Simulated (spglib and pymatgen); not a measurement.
Simulated powder pattern, Co Kα, λ = 1.79026 Å (kinematic, ideal powder, no thermal factors, no anomalous dispersion; the 14 strongest lines at most, above 1 %, up to 2θ = 90°):

| 2θ (°) | I/Imax (%) |
|---|---|
| 33.91 | 100 |
| 34.16 | 100 |
| 41.91 | 2.2 |
| 48.91 | 56 |
| 60.69 | 21 |
| 60.85 | 40 |
| 61.32 | 19 |
| 71.37 | 17 |
| 71.96 | 17 |
| 81.55 | 18 |
| 81.97 | 19 |

Question: To which candidate does the pattern belong?
A) LaZnSbO, P4/nmm, origin choice 1 (No. 129), a = b = 4.2463 Å, c = 9.6661 Å, α = β = γ = 90.00°
B) Ba2PrSbO6, Fm-3m (No. 225), a = b = c = 8.7123 Å, α = β = γ = 90.00°
C) Ba8Sb4H2O, I4/mmm (No. 139), a = b = 5.2627 Å, c = 37.9493 Å, α = β = γ = 90.00°
D) Ba2LaSbO6, R-3, hexagonal axes (No. 148), a = b = 6.1382 Å, c = 14.8767 Å, α = β = 90.00°, γ = 120.00°

Answer: D, Ba2LaSbO6, R-3, hexagonal axes (No. 148), a = b = 6.1382 Å, c = 14.8767 Å, α = β = 90.00°, γ = 120.00°

Other candidates: LaZnSbO, DFT-relaxed, Materials Project mp-12515; Ba2PrSbO6, DFT-relaxed, Materials Project mp-10731; Ba8Sb4H2O, DFT-relaxed, Materials Project mp-1104424.

Structure: Materials Project mp-551269, relaxed with DFT. Worked out with spglib and pymatgen to 0.01 Å.
